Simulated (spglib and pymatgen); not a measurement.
**TiAl2: one structure**

Space group I4₁/amd, origin choice 1 (No. 141); a = b = 3.9487 Å, c = 24.1530 Å, α = β = γ = 90.00°

```tsv
atom	site	symmetry	x	y	z
Ti	8e	2mm.	0.0000	0.0000	0.0780
Al	8e	2mm.	0.0000	0.0000	0.4136
Al	8e	2mm.	0.0000	0.0000	0.2500
```

Task: List the spots of the zero-order Laue zone for the beam along [101].

Result: one of each Friedel pair, out to 0.57 1/Å (kinematic intensities, thin crystal, no double diffraction; above 0.5 % of the strongest):

| hkl | g (1/Å) | d (Å) | I (%) |
|---|---|---|---|
| 1 0 -1 | 0.257 | 3.897 | 3.2 |
| 020 | 0.506 | 1.974 | 100 |
| 1 2 -1 | 0.568 | 1.761 | 1.1 |
| 1 -2 -1 | 0.568 | 1.761 | 1.1 |

The structure is the DFT-relaxed one (GGA, GGA+U or r2SCAN) of Materials Project entry mp-567705. Analysis: spglib and pymatgen, 0.01 Å.
